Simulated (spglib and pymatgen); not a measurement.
An unreduced description of a crystal follows.

```cif
data_Ga6Zr10
_chemical_formula_sum 'Ga6 Zr10'
_space_group_name_H-M_alt 'P 1'
_space_group_IT_number 1
_cell_length_a 8.09000
_cell_length_b 9.93662
_cell_length_c 9.93661
_cell_angle_alpha 48.043
_cell_angle_beta 144.504
_cell_angle_gamma 114.022
loop_
_space_group_symop_operation_xyz
  'x, y, z'
loop_
_atom_site_label
_atom_site_type_symbol
_atom_site_fract_x
_atom_site_fract_y
_atom_site_fract_z
_atom_site_occupancy
Ga1 Ga 0.62751 0.87561 0.17344 1
Ga2 Ga 0.73503 0.26809 0.28096 1
Ga3 Ga 0.12751 0.66057 0.88848 1
Ga4 Ga 0.23503 0.66057 0.38848 1
Ga5 Ga 0.51999 0.87561 0.67344 1
Ga6 Ga 0.01999 0.26809 0.78096 1
Zr1 Zr 0.88484 0.51076 0.03829 1
Zr2 Zr 0.21085 0.60142 0.69763 1
Zr3 Zr 0.62751 0.51076 0.53829 1
Zr4 Zr 0.12751 0.02542 0.52363 1
Zr5 Zr 0.38484 0.26809 0.78096 1
Zr6 Zr 0.71085 0.60142 0.19763 1
Zr7 Zr 0.87018 0.02542 0.02363 1
Zr8 Zr 0.37018 0.26809 0.28096 1
Zr9 Zr 0.54418 0.93476 0.36429 1
Zr10 Zr 0.04418 0.93476 0.86429 1
```

Problem. Determine the space group and list the independent atoms.

Solution. Hexagonal, point group 6/mmm, Pearson symbol hP16; the primitive cell holds 16 atoms. Sites, in one of the equivalent choices of origin:

Space group P6₃/mcm (No. 193); a = 8.090 Å, b = 8.090 Å, c = 5.770 Å, α = 90.00°, β = 90.00°, γ = 120.00°

| atom | site | symmetry | x | y | z |
|---|---|---|---|---|---|
| Zr | 4d | 3.2 | 0.3333 | 0.6667 | 0.0000 |
| Zr | 6g | m2m | 0.2427 | 0.2427 | 0.2500 |
| Ga | 6g | m2m | 0.6075 | 0.6075 | 0.2500 |

The structure is the DFT-relaxed one (GGA, GGA+U or r2SCAN) of Materials Project entry mp-1106169. (spglib and pymatgen; tolerance 0.01 Å.)
